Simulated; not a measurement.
## Habitual settings against a tight run: AlSiTe₃ (P1, 10 atoms in the cell)

Self-consistent single point.

```xyz
10
Lattice="6.8893 0.0000 0.0000 -3.4447 5.9663 0.0000 0.0000 0.0000 7.4173" Properties=species:S:1:pos:R:3 pbc="T T T"
Al     3.4319     1.9818     3.7012
Al    -0.0198     3.9673     3.7488
Si    -0.0285    -0.0002     2.5476
Si     0.0579     0.0137     4.8521
Te    -2.2205     3.8839     5.4887
Te    -1.2345     2.1172     1.9142
Te     1.2130     2.0700     5.4533
Te     2.2293     3.8529     1.9555
Te     4.4591     0.0076     5.4994
Te     2.4461     0.0048     1.9256
```

Level of theory: LDA (PW92), default PAW files made with PBE (plane waves).

Base settings: basis.ecutwfc = 30.9 Ry; kpoints.mp_grid.grid = 3 3 3; hamiltonian.xc = lda; hamiltonian.pseudopotentials = {kind: paw} (the program's default PAW files); scf.occupations.method = fixed.

Tight run (finer mesh or higher cutoff; not a proven limit): basis.ecutwfc: 30.9 Ry → 43.4 Ry; kpoints.mp_grid.grid: 3 3 3 → 5 5 5; scf.convergence.dr2_threshold: default (1e-07 eV) → 1e-09 eV. It gave top of the valence band (on the code's own zero) 6.10 eV; gap on the k-point mesh 1.17 eV; pressure -2.07 GPa; largest force (vector length) 1.024 eV/Å.

Quick runs, as changes from the base:
- A: the base itself
- B: basis.ecutwfc: 30.9 Ry → 21.7 Ry; kpoints.mp_grid.grid: 3 3 3 → 4 4 4; hamiltonian.xc: lda → pbesol [PBEsol]
- C: basis.ecutwfc: 30.9 Ry → 24.6 Ry; kpoints.mp_grid.grid: 3 3 3 → 2 2 2; scf.occupations.method: fixed → fermi_dirac; scf.occupations.width: default → 0.0147 Ry
- D: basis.ecutwfc: 30.9 Ry → 18.4 Ry; kpoints.mp_grid.grid: 3 3 3 → 1 1 1; scf.occupations.method: fixed → cold; scf.occupations.width: default → 0.02 Ry; width narrowed by the program to 0.1410 eV
- E: basis.ecutwfc: 30.9 Ry → 15.4 Ry; kpoints.mp_grid.grid: 3 3 3 → 4 4 4; scf.occupations.method: fixed → fermi_dirac; scf.occupations.width: default → 0.0147 Ry
- F: basis.ecutwfc: 30.9 Ry → 18.4 Ry; scf.occupations.method: fixed → methfessel_paxton; scf.occupations.width: default → 0.01 Ry

Energies are extrapolated to zero smearing width, which holds to low order in the width alone.

Dashes: energy of B, another energy zero.

Gaps are read on each run's own mesh, which may miss the band edges.

† marks runs with another functional, U, potentials or spin treatment: their distance from the tight run is not a convergence error alone.

The count of work is k-points × plane waves × bands × iterations; it is no time. 

Pressures in the table are the program's without its Pulay estimate, at a fixed set of plane waves; the tight run's value above holds the estimate.

The starting cell comes from a database of computed structures (which also holds hypothetical and non-ambient phases and stackings), without a prior relaxation at this level. Its atoms were displaced at random from the sites of space group no. 162. Spin-orbit coupling is off. In the base run, forces exceed 1 eV/Å.

```
run  energy less tight (meV/atom)  pressure less tight (GPa)  largest miss in a force vector (eV/Å)  gap on the mesh less tight (eV)  count of work / tight
---  ----------------------------  -------------------------  -------------------------------------  -------------------------------  ---------------------
A                             6.2                      -0.02                                  0.023                           -0.097                   0.10
B†                              –                      -1.85                                  0.124                            0.106                   0.16
C                            18.7                      -0.44                                  0.079                            0.014                  0.045
D                           722.5                     -23.87                                  0.887                            0.023                 0.0057
E                          3012.3                     -92.27                                  0.105                           -0.036                   0.11
F                           504.6                     -20.15                                  0.073                           -0.102                  0.047
```

The base run finds a smaller gap than the tight one, whose mesh may miss a band edge.

Among the runs at the tight run's level, the energy misses run from 6.2 to 3012.3 meV/atom.

Keys are those of the program.
